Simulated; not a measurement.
We look at the formation energy of C3N4 (I-43d) from the elements. Reaction: 3 C (graphite) + 2 N2 (gas) → C3N4 (I-43d). The sign is products less reactants. The value is per atom of the solid.

C3N4 (I-43d), 14 atoms in the cell; this is a structure built by hand that this text hasn't matched to a measured one, k-point mesh 10×10×10 on the run's own vectors.
```
CELL_PARAMETERS angstrom
     -2.71334     2.71334     2.71334
      2.71334    -2.71334     2.71334
      2.71334     2.71334    -2.71334
ATOMIC_POSITIONS crystal
  C  0.37500 0.25000 0.62500
  C  0.75000 0.87500 0.12500
  C  0.25000 0.62500 0.37500
  C  0.12500 0.75000 0.87500
  C  0.62500 0.37500 0.25000
  C  0.87500 0.12500 0.75000
  N  0.06730 0.50000 0.00000
  N  0.00000 0.56730 0.50000
  N  0.50000 0.00000 0.06730
  N  0.56730 0.50000 0.00000
  N  0.43270 0.43270 0.43270
  N  0.93270 0.93270 0.93270
  N  0.50000 0.00000 0.56730
  N  0.00000 0.06730 0.50000
```

C (graphite, P6₃/mmc), 4 atoms in the cell, k-point mesh 18×18×6 on the run's own vectors. Conventional cell: a = b = 2.4650 Å, c = 6.7419 Å, α = β = 90.00°, γ = 120.00°.

An isolated N2 molecule (singlet) in a box of 11 × 11 × 13 Å.

Computed with an electronic-structure code (plane waves, PAW), the program's default PAW set, cutoff 420 eV, 500 eV for r2SCAN. The structures are at rest with PBE+D3(BJ); other levels are single points on them. HSE06 runs on coarser k-point meshes, mended by the PBE difference between the two meshes. Some cells are metallic or hold partly filled levels, where a hybrid on a coarse mesh is less sure. Neutral cells; Fermi-Dirac smearing of at most 0.05 eV in the solids, energies taken to zero width. The lattices are those relaxed with PBE+D3(BJ), so at other levels the solids can be strained, which adds to the spread. A dispersion term (D3(BJ), or D4 for r2SCAN) was computed beside these levels and is taken off wherever the name lacks it. Static lattices, no vibrational contributions. Cells are local rest points, mostly with their start's symmetry.

Task: Predict the value from r2SCAN.

Result: 0.69 eV/atom, for 3 C (graphite) + 2 N2 (gas) → C3N4 (I-43d).

Task: What do the other levels give, and how wide is the spread?

Result: 
```tsv
Functional	value (eV/atom)	less r2SCAN
PBE	0.74	0.05
r2SCAN+D4	0.63	-0.06
HSE06	0.68	-0.01
```

The levels span 0.11 eV/atom, from r2SCAN+D4 (0.63) to PBE (0.74).

The program is a first-principles code.
